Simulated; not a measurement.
Si2Rh: cubic, a = 5.6421 Å, b = 5.6421 Å, c = 5.6421 Å, α = 90.00°, β = 90.00°, γ = 90.00°.

Problem. Give the spacings of the planes (-2 1 3) and (2 1 -1) and the angle between them.

Solution. d(-2 1 3) = 1.508 Å, d(2 1 -1) = 2.303 Å, angle between normals 130.9°; both lie in the zone [-1 1 -1].

Problem. Compute d for (221) and (-1 3 -2) and their interplanar angle.

Solution. d(221) = 1.881 Å, d(-1 3 -2) = 1.508 Å, angle between normals 79.7°; both lie in the zone [-7 3 8].

Problem. Compute d for (1 -1 2) and (-1 3 -1) and their interplanar angle.

Solution. d(1 -1 2) = 2.303 Å, d(-1 3 -1) = 1.701 Å, angle between normals 137.6°; both lie in the zone [-5 -1 2].

The structure was relaxed: r2SCAN, not spin-polarised, no dispersion term. This is a model phase: the elements were set into a structure type, and it need not exist. Analysis: spglib and pymatgen, 0.01 Å.
